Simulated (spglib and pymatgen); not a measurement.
**Er₇(TePd)₂: one structure**

Space group Imm2 (No. 44); a = 3.935 Å, b = 15.614 Å, c = 9.638 Å, α = β = γ = 90.00°

```json
[
 {"atom": "Er", "site": "4d", "symmetry": "m..", "x": "0.0000", "y": "0.1292", "z": "0.5848"},
 {"atom": "Er", "site": "4d", "symmetry": "m..", "x": "0.0000", "y": "0.3168", "z": "0.3769"},
 {"atom": "Er", "site": "4d", "symmetry": "m..", "x": "0.5000", "y": "0.1434", "z": "0.2339"},
 {"atom": "Er", "site": "2a", "symmetry": "mm2", "x": "0.0000", "y": "0.0000", "z": "0.9997"},
 {"atom": "Te", "site": "2b", "symmetry": "mm2", "x": "0.0000", "y": "0.5000", "z": "0.2367"},
 {"atom": "Te", "site": "2a", "symmetry": "mm2", "x": "0.0000", "y": "0.0000", "z": "0.3378"},
 {"atom": "Pd", "site": "4d", "symmetry": "m..", "x": "0.0000", "y": "0.2374", "z": "0.0718"}
]
```

Question: Which lines does a powder of this crystal give with Cu Kα1 radiation (λ = 1.54056 Å)?

Answer: Simulated powder pattern, Cu Kα1, λ = 1.54056 Å (kinematic, ideal powder, no thermal factors, no anomalous dispersion; the 30 strongest lines at most, above 1 %, up to 2θ = 90°):

```csv
2θ (°),I/Imax (%),hkl
24.42,7.2,(101)
28.34,14,(013)
28.41,18,(130)
29.42,8.6,(042)
29.84,47,(112)
30.06,21,(051)
32.73,60,(033)
33.62,100,(141)
34.06,46,(132)
34.44,14,(060)
36.06,22,(103)
37.92,21,(123)
39.09,6.5,(024)
39.32,9.0,(062)
44.43,11,(114)
46.10,28,(200)
46.49,6.4,(080)
50.40,8.1,(082)
50.44,6.3,(035)+(231)
50.67,13,(172)
50.72,7.1,(163)
52.84,6.3,(105)
56.02,9.6,(251)+(055)
57.68,24,(233)
58.06,6.2,(190)
58.26,7.7,(145)
58.79,6.0,(260)
61.29,7.6,(174)
64.61,7.4,(165)
77.32,14,(341)+(147)
```

Coordinates from mp-1205487 of the Materials Project (computed, not measured). (spglib and pymatgen; tolerance 0.01 Å.)
